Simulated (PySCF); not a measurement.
Gas-phase reaction: 5 CCl3 + CF3 = 3 ClF + 3 C2Cl4

Computed with PySCF and rigid-rotor harmonic-oscillator thermochemistry at 1 bar. Table values come from the NASA 1993 polynomials. † marks an energy on the PBE0/def2-TZVP geometry and frequencies; other levels use their own. Open shells (unrestricted): CCl3 (multiplicity 2), CF3 (multiplicity 2); the rest are closed-shell singlets. The table's entry may be an old estimate for CCl3, CF3, ClF, C2Cl4 (not checked at source).

PBE0/def2-QZVP† gives ΔH°(298 K) = -7.3 kJ.

### Question
What does PBE/def2-SVP give, and where does the table lie?

### Answer
PBE/def2-SVP: -2.3 kJ. Table: -114.5 kJ.
